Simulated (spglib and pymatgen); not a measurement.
## CuSn: one structure

```
CELL_PARAMETERS angstrom
      4.13753     0.00000     0.00000
     -2.06876     3.58321     0.00000
      0.00000     0.00000     5.02274
ATOMIC_POSITIONS crystal
  Cu 0.00000 0.00000 0.00000
  Cu 0.00000 0.00000 0.50000
  Sn 0.33333 0.66667 0.25000
  Sn 0.66667 0.33333 0.75000
```

Q: Give the reciprocal lattice vectors (with 2π) and the volume of the Brillouin zone.

A: rows in 1/Å:
```
1.5186  0.8768  0.0000
0.0000  1.7535  0.0000
0.0000  0.0000  1.2509
```

Zone volume 3.331 Å⁻³.

Q: Reduce the Γ-centred 6×6×5 Monkhorst–Pack mesh by symmetry and time reversal: how many points are left?

A: 21 of 180.

Coordinates from mp-10598 of the Materials Project (computed, not measured). (spglib and pymatgen; tolerance 0.01 Å.)
